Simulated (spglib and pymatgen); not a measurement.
## Bi₃Pt₂Pb in Pm

```cif
data_Bi3PbPt2
_chemical_formula_sum 'Bi3 Pt2 Pb1'
_space_group_name_H-M_alt 'Pm'
_space_group_IT_number 6
_space_group_name_Hall 'P -2y'
_cell_length_a 5.72765
_cell_length_b 4.14692
_cell_length_c 6.91725
_cell_angle_alpha 90.000
_cell_angle_beta 90.518
_cell_angle_gamma 90.000
loop_
_space_group_symop_operation_xyz
  'x, y, z'
  'x, -y, z'
loop_
_atom_site_label
_atom_site_type_symbol
_atom_site_symmetry_multiplicity
_atom_site_Wyckoff_symbol
_atom_site_fract_x
_atom_site_fract_y
_atom_site_fract_z
_atom_site_occupancy
Bi1 Bi 1 b 0.28599 0.50000 0.86189 1
Bi2 Bi 1 a 0.21394 0.00000 0.36233 1
Bi3 Bi 1 a 0.78511 0.00000 0.63715 1
Pt1 Pt 1 b 0.49812 0.50000 0.50062 1
Pt2 Pt 1 a 0.00252 0.00000 0.99827 1
Pb1 Pb 1 b 0.71432 0.50000 0.13974 1
```

Q: How many optical modes are there at Γ, of which symmetry, and which show in IR and Raman spectra?

A: Point group m, 6 atoms in the primitive cell, 18 modes. Γ = 12A' + 6A''. Acoustic: 2A' + A''. IR active: 10A' + 5A''. Raman active: 10A' + 5A''. Silent: none. (Labels as in phonopy's character tables, standard setting.)

Q: State what symmetry allows for the dielectric, piezoelectric and elastic tensors.

A: 
```
Property                                                                                                    Result
------------------------  ----------------------------------------------------------------------------------------
Point group                                                                                                      m
Centre of inversion                                                                                             no
Chiral (Sohncke) group                                                                                          no
Spontaneous polarisation                                                                  allowed, components x, z
Dielectric tensor                                                       4 independent; non-zero ε11, ε22, ε33, ε13
Piezoelectric tensor                     10 independent; non-zero d11, d12, d13, d15, d24, d26, d31, d32, d33, d35
Elastic tensor            13 independent; non-zero C11, C12, C13, C15, C22, C23, C25, C33, C35, C44, C46, C55, C66
```

(Cartesian frame: b along y, a along x; Voigt indices.)

Coordinates from mp-1227493 of the Materials Project (computed, not measured). (spglib and pymatgen; tolerance 0.01 Å.)
